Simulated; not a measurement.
**λ, α²F and ρ(T) of ZrTl in the Bh ordering**

Aim: how strongly do electrons couple to phonons in ZrTl in the Bh ordering, and what resistivity does that give?

Main program and level: unnamed code; DFT LDA, scalar-relativistic, plane waves, PAW, in the first sound run; inputs show where later runs differ.

This is a report of a sequence of runs, with most program output left out.

The structure was built from a prototype and need not be the compound's stable phase.

## Step 1: The structure

It takes space group P-6m2 (No. 187, hexagonal). The conventional cell has a = 3.324 Å, b = 3.324 Å, c = 5.428 Å, α = 90.00°, β = 90.00°, γ = 120.00°. Nearest to Tl lie 6 Tl at 3.32 Å and 6 Zr at 3.32 Å. Zr has 6 Zr at 3.32 Å and 6 Tl at 3.32 Å nearest. Farther neighbours are not listed.

## Step 2: Rough relaxation

The start is far from rest, so a relaxation with loose thresholds does the first part.

Contents of input.yaml:

```yaml
crystal:
  lattice:
    - [3.32368, 0.0, 0.0]
    - [-1.66184, 2.87839, 0.0]
    - [0.0, 0.0, 5.42756]
  atoms:
    - { symbol: Tl, position: [0.33333333, 0.66666667, 0.25] }
    - { symbol: Zr, position: [0.66666667, 0.33333333, 0.75] }
kpoints:
  mp_grid: { grid: [9, 9, 4] }
hamiltonian:
  xc: lda
scf:
  occupations: { method: gaussian, width: 0.1 }
output:
  forces: true
  stress: true
  eigenvalues: true
relax:
  adjacent_minimum: "off"
  f_tol: 0.05
  max_steps: 80
  cell: { stress_tol: 0.5 }
```

Command:

```bash
dft run input.yaml --threads 4 --pin off --max-ram 8192MiB --backend cpu --events-out ev --progress --plain --runs-dir out
```

The job ended after 3.9 s (4 threads of Arm Neoverse V2, shared host; peak memory 0.36 GiB; 14 s of CPU time).

Relaxation path:

| step | energy less that of the first step (eV) | largest force component (eV/Å) | pressure (GPa) | volume (Å³) |
| --- | --- | --- | --- | --- |
| 1 | 0.0000 | 0.0000 | -11.05 | 51.92 |
| 2 | -0.3031 | 0.0000 | -2.96 | 45.65 |
| 3 | -0.3179 | 0.0000 | 1.52 | 43.63 |
| 4 | -0.3208 | 0.0000 | -0.09 | 44.29 |
| 5* | -0.3197 | 0.0000 | -0.10 | 44.29 |

Relaxation steps marked * repeat the geometry before them on a plane-wave basis chosen anew for their cell, so energy and pressure can jump there.

The run keeps the 12 symmetry operations that it works with, so distortions that break them were not tested.

```csv
"conventional cell, symmetrised",before,after,change
a (Å),3.324,3.182,-4.3 %
b (Å),3.324,3.182,-4.3 %
c (Å),5.428,5.051,-6.9 %
volume (Å³/atom),25.96,22.15,-14.7 %
```

Final coordinates:

```xyz
2
Lattice="3.1819 0.0000 0.0000 -1.5910 2.7556 0.0000 0.0000 0.0000 5.0514" Properties=species:S:1:pos:R:3 pbc="T T T"
Tl    0.0000    1.8371    1.2628
Zr    1.5910    0.9185    3.7885
```

This step gave:

```yaml
pressure: -0.1011 GPa
volume_per_atom: 22.15 Å³
metallic_on_mesh: yes
gap_on_the_k_mesh: 0 eV
```

The largest force is now zero by symmetry and the largest stress component 0.21 GPa.

## Step 3: Relaxation

The structure is brought to rest under this functional.

Contents of input.yaml:

```yaml
crystal:
  lattice:
    - [3.181901646, 0.0, 0.0]
    - [-1.590950823, 2.7556076578, 0.0]
    - [0.0, 0.0, 5.0513816675]
  atoms:
    - { symbol: Tl, position: [0.3333333333, 0.6666666667, 0.25] }
    - { symbol: Zr, position: [0.6666666667, 0.3333333333, 0.75] }
kpoints:
  mp_grid: { grid: [12, 12, 6] }
hamiltonian:
  xc: lda
scf:
  occupations: { method: gaussian, width: 0.1 }
output:
  forces: true
  stress: true
  eigenvalues: true
  write_density: true
  write_potential: true
  elf: true
  volumetric_format: npy
relax:
  adjacent_minimum: "off"
  f_tol: 0.005
  max_steps: 80
  cell: { stress_tol: 0.05 }
```

It took 6 s on 4 threads; peak memory 0.41 GiB; 21 s of CPU time.

The steps of the relaxation:

| step | energy less that of the first step (eV) | largest force component (eV/Å) | pressure (GPa) | volume (Å³) |
| --- | --- | --- | --- | --- |
| 1 | 0.0000 | 0.0000 | -0.04 | 44.29 |
| 2 | -0.0002 | 0.0000 | 0.07 | 44.25 |
| 3 | -0.0002 | 0.0000 | -0.04 | 44.30 |
| 4 | -0.0002 | 0.0000 | -0.04 | 44.30 |

The log counts 1 steps on a newly chosen plane-wave basis, not all of them marked here; energy and pressure can jump at such steps.

| conventional cell, symmetrised | before | after | change |
| --- | --- | --- | --- |
| a (Å) | 3.182 | 3.187 | +0.1 % |
| b (Å) | 3.182 | 3.187 | +0.1 % |
| c (Å) | 5.051 | 5.037 | -0.3 % |
| volume (Å³/atom) | 22.15 | 22.15 | +0.0 % |

The relaxed structure:

```cif
data_structure
_symmetry_space_group_name_H-M 'P 1'
_symmetry_Int_Tables_number 1
_cell_length_a 3.1866
_cell_length_b 3.1866
_cell_length_c 5.0375
_cell_angle_alpha 90.000
_cell_angle_beta 90.000
_cell_angle_gamma 120.000
_cell_volume 44.30
loop_
_atom_site_label
_atom_site_type_symbol
_atom_site_fract_x
_atom_site_fract_y
_atom_site_fract_z
_atom_site_occupancy
Tl1 Tl 0.33333 0.66667 0.25000 1
Zr2 Zr 0.66667 0.33333 0.75000 1
```

This step gave:

```yaml
pressure: -0.03943 GPa
```

Electrostatic potential energy in the ac plane at fractional y = 0.333, with atoms of Zr within 0.2 Å of it. With pseudopotentials it is smooth inside the atoms' cores, unlike the true potential.

Values in eV, 22 rows by 16 columns, each cell a mean:
```
 14  15  16  16  15  14  12  10   7   4   2   2   3   6   9  12
 12  14  15  15  15  13   9   4  -2 -10 -15 -16 -12  -5   2   8
  9  13  14  15  13  10   5  -4 -18 -31 -39 -40 -34 -22  -8   2
  6  11  14  14  12   8   0 -15 -35 -51 -56 -57 -54 -40 -21  -4
  4  10  13  13  12   7  -3 -23 -45 -59 -60 -60 -60 -51 -30  -9
  4  10  13  13  11   7  -4 -24 -46 -59 -60 -60 -60 -52 -31  -9
  6  11  14  14  12   8   0 -16 -37 -53 -58 -58 -56 -43 -23  -5
  9  12  14  15  13  10   4  -6 -20 -34 -42 -43 -37 -25 -10   2
 11  14  15  15  14  12   9   3  -4 -12 -18 -19 -15  -7   1   7
 13  15  16  16  15  14  12   9   6   2   0   0   2   5   8  11
 14  15  16  16  15  15  14  13  11  10   9   9   9  11  12  13
 14  14  14  14  14  14  14  14  14  14  13  13  14  14  14  14
 13  12  11  11  11  12  13  14  15  15  15  15  15  15  15  14
 11   8   6   6   7   9  12  13  15  15  16  16  16  15  14  13
  8   3   0  -1   1   5   9  12  14  15  16  16  16  15  13  11
  5  -1  -5  -6  -3   2   7  11  14  15  16  16  15  14  13  10
  5  -1  -6  -7  -4   2   7  11  14  15  16  16  15  14  13  10
  7   3  -1  -2   0   5   9  12  14  15  16  16  16  15  13  11
 10   8   5   5   6   9  11  13  15  15  16  16  16  15  14  12
 13  12  11  10  11  12  13  14  15  15  15  15  15  15  14  14
 14  14  14  14  14  14  14  14  14  14  14  14  14  14  14  14
 15  15  15  15  15  15  14  13  12  11  10  10  11  12  13  14
```
Columns run along a (3.2 Å; values clipped at the 3rd and 97th percentile), rows up along c (5.0 Å). Atoms in or near the plane, at fractional coordinates: Zr at (0.67, 0.75).

Valence density in the ac plane at fractional y = 0.333, with atoms of Zr within 0.2 Å of it. It is the smooth field of the valence electrons, not physical close to the nuclei.

Ten even steps from '_' (0.1 e/Å³) to '@' (4.1 e/Å³):
```
________________________________
__________________..::::....____
______________..::==++++==::..__
______________::==##@@@@%%++::..
____________..--##@@@@@@@@%%==..
____________..==%%@@%%##@@@@++::
____________..==%%@@%%##@@@@++::
____________..--##@@@@@@@@%%==..
______________::==##@@@@%%++::..
______________..::==++++==::..__
__________________..::::....____
________________________________
________________________________
________________________________
________________________________
________________________________
____......______________________
__..........____________________
......::....____________________
......::....____________________
__..........____________________
____......______________________
________________________________
________________________________
________________________________
________________________________
```
Columns run along a (3.2 Å), rows up along c (5.0 Å). Atoms in or near the plane, at fractional coordinates: Zr at (0.67, 0.75).

ELF in the ac plane at fractional y = 0.333, with atoms of Zr within 0.2 Å of it. It is the smooth field of the valence electrons, not physical close to the nuclei.

Ten even steps from '_' (0.11) to '@' (0.82):
```
..::----::..______..::::..______
__..::--::______::++####**--..__
__..::::..____--**@@@@@@@@##==..
____::::..__::**@@@@@@@@@@@@##--
....::::....==%%@@%%++++##@@@@++
::..::::....++@@@@**____==@@@@**
::..::::....++@@@@**____==@@@@**
....::::....==%%@@%%++++##@@@@++
____::::..__::**@@@@@@@@@@@@##--
__..::::..____--**@@@@@@@@##==..
__..::--::______::++####**--..__
..::----::..______..::::..______
::--------::..________________..
------------::....________....::
--------------::::..........::::
::--------::::::::::......::::::
::----------::::::........::::::
------------::::............::::
------------::::............::::
------------::::............::::
------------::::............::::
::----------::::::........::::::
::--------::::::::::......::::::
--------------::::..........::::
------------::....________....::
::--------::..________________..
```
Columns run along a (3.2 Å), rows up along c (5.0 Å). Atoms in or near the plane, at fractional coordinates: Zr at (0.67, 0.75).

The largest force is now zero by symmetry and the largest stress component 0.042 GPa.

## Step 4: Relaxing tightly for phonons

No force is left; the cell is relaxed once more with another smearing and tight thresholds.

Contents of input.yaml:

```yaml
crystal:
  lattice:
    - [3.1865999032, 0.0, 0.0]
    - [-1.5932999516, 2.7596764679, 0.0]
    - [0.0, 0.0, 5.0374629724]
  atoms:
    - { symbol: Tl, position: [0.3333333333, 0.6666666667, 0.25] }
    - { symbol: Zr, position: [0.6666666667, 0.3333333333, 0.75] }
kpoints:
  mp_grid: { grid: [12, 12, 6] }
hamiltonian:
  xc: lda
scf:
  occupations: { method: methfessel_paxton, width: 0.2 }
output:
  forces: true
  stress: true
  eigenvalues: true
relax:
  adjacent_minimum: "off"
  f_tol: 0.001
  max_steps: 60
  cell: { stress_tol: 0.01 }
```

It took 5.2 s on 4 threads; peak memory 0.4 GiB.

Little changed from the start: no atom moved by 0.005 Å and no cell edge by 0.1 %.

Numbers from this step:

- pressure: 0.002481 GPa
- volume per atom: 22.13 Å³

The largest force is now zero by symmetry and the largest stress component 0.0081 GPa, small enough for phonons.

## Step 5: Lattice stability: q 2×2×1, k 6×6×3

Before any scattering is computed, the phonons show whether the structure is a minimum.

Contents of input.yaml:

```yaml
crystal:
  lattice:
    - [3.1853558104, 0.0, 0.0]
    - [-1.5926779052, 2.7585990519, 0.0]
    - [0.0, 0.0, 5.0379937208]
  atoms:
    - { symbol: Tl, position: [0.3333333333, 0.6666666667, 0.25] }
    - { symbol: Zr, position: [0.6666666667, 0.3333333333, 0.75] }
kpoints:
  mp_grid: { grid: [6, 6, 3] }
hamiltonian:
  xc: lda
scf:
  occupations: { method: methfessel_paxton, width: 0.2 }
output:
  eigenvalues: true
phonons:
  method: dfpt
  qmesh: [2, 2, 1]
  temperatures: { t_max: 1000, t_step: 50 }
  qpath:
    path:
      - [[0.0, 0.0, 0.0], [0.5, 0.0, 0.0], [0.33333333, 0.33333333, 0.0], [0.0, 0.0, 0.0], [0.0, 0.0, 0.5], [0.5, 0.0, 0.5], [0.33333333, 0.33333333, 0.5], [0.0, 0.0, 0.5]]
      - [[0.5, 0.0, 0.5], [0.5, 0.0, 0.0]]
      - [[0.33333333, 0.33333333, 0.5], [0.33333333, 0.33333333, 0.0]]
    npoints: 10
```

It took 5.8 s on 4 threads; peak memory 0.42 GiB; 19 s of CPU time.

This step gave:

| Quantity | Value |
| --- | --- |
| zero point energy | 0.03757 eV/cell |
| share of imaginary modes in the plain interpolation between solved wavevectors | 0 |
| highest frequency, solved or plainly interpolated | 189.5 cm⁻¹ |
| Debye temperature (second moment) | 204 K |

Solved on the 2×2×1 mesh alone; all other wavevectors are interpolated, and an axis with one point has no dispersion of its own. Phonon branches along the path, in cm⁻¹:

```csv
point,branch 1,branch 2,branch 3,branch 4,branch 5,branch 6
Γ,0,0,0,53,53,184
halfway,33,63,75,81,100,186
M,46,86,101,106,131,189
halfway,63,88,100,110,129,189
K,83,90,91,120,125,190
halfway,46,70,75,93,105,186
Γ,0,0,0,53,53,184
halfway,18,18,50,50,64,172
A,29,29,44,44,102,153
halfway,45,74,79,97,97,170
L,57,92,95,107,130,186
halfway,70,92,103,105,127,188
H,90,90,91,120,120,190
halfway,53,83,84,96,104,174
A,29,29,44,44,102,153
jump to L,57,92,95,107,130,186
halfway,51,89,98,106,130,187
M,46,86,101,106,131,189
jump to H,90,90,91,120,120,190
halfway,86,90,91,120,122,190
K,83,90,91,120,125,190
```

Lowest modes at the softest wavevector of the mesh. The modes at q = (0.500, 0.500, 0.000) (shares of kinetic energy by element, %):

```csv
mode,frequency (cm⁻¹),Tl %,Zr %
1,46.4,87,13
2,86.0,96,4
3,100.8,13,87
4,105.6,94,6
5,130.9,6,94
6,188.8,4,96
```

Displacements in mode 1 (46.4 cm⁻¹), the largest set to 1, in the home cell:
```
Tl1 -0.58 -1.00  0.00
Zr2  0.34  0.59  0.00
```

Displacements in mode 5 (130.9 cm⁻¹), the largest set to 1, in the home cell:
```
Tl1  0.16 -0.09  0.00
Zr2 -1.00  0.58  0.00
```

Among the solved wavevectors the lowest mode, translations apart, is 46.4 cm⁻¹, so these are real on this k mesh.

## Step 6: Coupling and resistivity: q 2×2×1, k 6×6×3, scattering 12×12×8

A first run on coarse meshes.

input.yaml: that of step 5 with these lines changed.

```diff
@@ -26 +26,5 @@
     npoints: 10
+  electrical_resistivity:
+    mesh: [12, 12, 8]
+    temperatures: [20.0, 50.0, 77.0, 100.0, 150.0, 200.0, 300.0, 400.0, 600.0, 800.0]
+  electron_occupations: "off"
```

Wall time 26 s (4 threads); peak memory 0.63 GiB.

Numbers from this step:

- resistivity at 300 K: 47.99 μΩ cm, mean of the axes
- coupling constant λ: 0.9425
- density of states at the Fermi level: 1.262 states/eV a spin and cell
- log mean phonon energy ħω_log: 9.481 meV
- transport coupling constant λ_tr: 0.9672, 0.9672, 0.987 (xx, yy, zz)
- Drude plasma energy: 5.421, 5.421, 3.954 eV (xx, yy, zz)
- resistivity times mean free path: 7.874, 7.874, 13.65 × 10⁻¹⁶ Ω m² (xx, yy, zz)
- second-moment phonon energy ħω₂: 11.59 meV, from the broadened α²F curve
- coupling λ by branch: 0.216, 0.108, 0.198, 0.187, 0.19, 0.0425 (branches by rank of frequency)

Resistivity, by row:

```
T (K)  ρ_xx (μΩ cm)    ρ_yy    ρ_zz  ρ by Ziman's lowest order, mean  ρ by relaxation times, mean  within 2 % of the coarser mesh
   20        0.3175  0.3175  0.6457                           0.6145                        0.485                              no
   50         3.519   3.519   6.771                            5.178                        4.835                              no
   77         7.458   7.458   14.23                            10.26                        10.08                              no
  100         10.76   10.76   20.48                            14.52                        14.48                              no
  150         17.64   17.64   33.42                            23.49                        23.61                              no
  200         24.26   24.26   45.78                            32.19                        32.38                              no
  300         37.18   37.18   69.61                            49.14                        49.43                              no
  400         50.03   50.03   92.85                            65.91                        66.22                              no
  600         76.32   76.32   138.5                            99.72                        99.91                              no
  800         103.6   103.6   183.2                              134                        133.8                              no
```

By its own test the run is not converged in the mesh. λ = 0.943 and 48.0 μΩ cm at 300 K. The run's own test puts 35 % between its two finest meshes on the component of the resistivity at 300 K that moves most, so it is not converged. By the run's own test λ moves by 15 % between its two finest scattering meshes.

## Step 7: Resistivity: q 3×3×1, k 9×9×4, scattering 12×12×8

The next rung changes the q mesh, which sets the reach of the force constants and couplings; the k mesh of the density and its response.

input.yaml: that of step 6 with these lines changed.

```diff
@@ -9,3 +9,3 @@
 kpoints:
-  mp_grid: { grid: [6, 6, 3] }
+  mp_grid: { grid: [9, 9, 4] }
 hamiltonian:
@@ -18,3 +18,3 @@
   method: dfpt
-  qmesh: [2, 2, 1]
+  qmesh: [3, 3, 1]
   temperatures: { t_max: 1000, t_step: 50 }
@@ -29,2 +29 @@
     temperatures: [20.0, 50.0, 77.0, 100.0, 150.0, 200.0, 300.0, 400.0, 600.0, 800.0]
-  electron_occupations: "off"
```

Wall time 49 s (4 threads); peak memory 0.65 GiB; 3 min of CPU time.

This step gave:

```
zero point energy                                 : 0.03942 eV/cell
highest frequency, solved or plainly interpolated : 189.4 cm⁻¹
Debye temperature (second moment)                 : 212 K
resistivity at 300 K                              : 40.28 μΩ cm, mean of the axes
coupling constant λ                               : 0.7961
density of states at the Fermi level              : 1.28 states/eV a spin and cell
log mean phonon energy ħω_log                     : 10.58 meV
transport coupling constant λ_tr                  : 0.8285, 0.8285, 0.8411 (xx, yy, zz)
Drude plasma energy                               : 5.449, 5.449, 3.951 eV (xx, yy, zz)
resistivity times mean free path                  : 7.841, 7.841, 13.58 × 10⁻¹⁶ Ω m² (xx, yy, zz)
second-moment phonon energy ħω₂                   : 12.7 meV, from the broadened α²F curve
coupling λ by branch                              : 0.163, 0.0779, 0.139, 0.235, 0.134, 0.0471 (branches by rank of frequency)
```

The Eliashberg function α²F has structure finer than the step of the table below, so its rows give means over 0.5 meV, whole bins alone (the curve runs from 0.092 to 23.4 meV). Peaks (meV: height): α²F 13.12: 0.734, 13.67: 0.751, 18.80: 0.911, 22.29: 0.475; α²F tr 11.65: 0.710, 13.12: 0.668, 13.67: 0.659, 18.80: 0.819, 22.29: 0.681.

Eliashberg function α²F against phonon energy; means over each step:

| phonon energy (meV) | α²F | α²F tr |
| --- | --- | --- |
| 0.5 | 6.1e-5 | 4.0e-5 |
| 1.0 | 6.9e-4 | 3.5e-4 |
| 1.5 | 0.00360 | 0.00201 |
| 2.0 | 0.0119 | 0.00741 |
| 2.5 | 0.0195 | 0.0149 |
| 3.0 | 0.0267 | 0.0253 |
| 3.5 | 0.0365 | 0.0395 |
| 4.0 | 0.0504 | 0.0569 |
| 4.5 | 0.0655 | 0.0765 |
| 5.0 | 0.0744 | 0.0878 |
| 5.5 | 0.0833 | 0.0990 |
| 6.0 | 0.0966 | 0.115 |
| 6.5 | 0.130 | 0.149 |
| 7.0 | 0.147 | 0.161 |
| 7.5 | 0.142 | 0.156 |
| 8.0 | 0.147 | 0.156 |
| 8.5 | 0.172 | 0.182 |
| 9.0 | 0.181 | 0.197 |
| 9.5 | 0.190 | 0.211 |
| 10.0 | 0.211 | 0.236 |
| 10.5 | 0.251 | 0.286 |
| 11.0 | 0.322 | 0.376 |
| 11.5 | 0.507 | 0.563 |
| 12.0 | 0.596 | 0.606 |
| 12.5 | 0.589 | 0.563 |
| 13.0 | 0.662 | 0.597 |
| 13.5 | 0.695 | 0.619 |
| 14.0 | 0.681 | 0.602 |
| 14.5 | 0.510 | 0.458 |
| 15.0 | 0.163 | 0.145 |
| 15.5 | 0.0745 | 0.0761 |
| 16.0 | 0.0912 | 0.0967 |
| 16.5 | 0.103 | 0.115 |
| 17.0 | 0.120 | 0.138 |
| 17.5 | 0.170 | 0.195 |
| 18.0 | 0.241 | 0.261 |
| 18.5 | 0.540 | 0.528 |
| 19.0 | 0.249 | 0.226 |
| 19.5 | 0.00175 | 0.00242 |
| 20.0 | 0.0128 | 0.0160 |
| 20.5 | 0.0257 | 0.0316 |
| 21.0 | 0.0519 | 0.0710 |
| 21.5 | 0.150 | 0.211 |
| 22.0 | 0.394 | 0.553 |
| 22.5 | 0.364 | 0.526 |
| 23.0 | 0.0341 | 0.0521 |

By its own test the run is not converged in the mesh. λ = 0.796 and 40.3 μΩ cm at 300 K, against 0.943 and 48.0 in the run with q 2×2×1, k 6×6×3, scattering 12×12×8 (-15.5 % and -16.1 %). The run's own test puts 36 % between its two finest meshes on the component of the resistivity at 300 K that moves most, more than that change; on the next coarser mesh the mean ρ changes by -19.4 % between the two runs, against -16.1 % on the finest. By the run's own test λ moves by 21 % between its two finest scattering meshes.

## Step 8: Relaxing tightly for phonons (LDA, PseudoDojo norm-conserving pseudopotentials)

The cell is relaxed at this level, with tight thresholds.

Total energies from different potential files don't compare. The cutoff isn't typed and follows the default for these files.

This step: DFT LDA, scalar-relativistic, plane waves, PseudoDojo norm-conserving pseudopotentials.

Contents of input.yaml:

```yaml
crystal:
  lattice:
    - [3.1865999032, 0.0, 0.0]
    - [-1.5932999516, 2.7596764679, 0.0]
    - [0.0, 0.0, 5.0374629724]
  atoms:
    - { symbol: Tl, position: [0.3333333333, 0.6666666667, 0.25] }
    - { symbol: Zr, position: [0.6666666667, 0.3333333333, 0.75] }
kpoints:
  mp_grid: { grid: [12, 12, 6] }
hamiltonian:
  xc: lda
  pseudopotentials: { kind: nc, accuracy: standard }
scf:
  occupations: { method: methfessel_paxton, width: 0.2 }
output:
  forces: true
  stress: true
  eigenvalues: true
relax:
  adjacent_minimum: "off"
  f_tol: 0.001
  max_steps: 60
  cell: { stress_tol: 0.01 }
```

Wall time 18 s (4 threads); peak memory 0.48 GiB.

Little changed from the start: no atom moved by 0.005 Å and no cell edge by 0.1 %.

This step gave:

* pressure: -2.02e-5 GPa
* volume per atom: 22.14 Å³

The largest force is now zero by symmetry and the largest stress component 4.1e-4 GPa, small enough for phonons.

[end of part 1 of 3]

[Logs are printed without paths, hosts, clocks, repeated set-up lines and the standing remarks that a program may print on its own settings, such as how far it seeks lower states.]

[Hosts, paths, dates, database ids (printed as entryN), source tags and the programs' standing remarks are cut or masked in the printed files.]
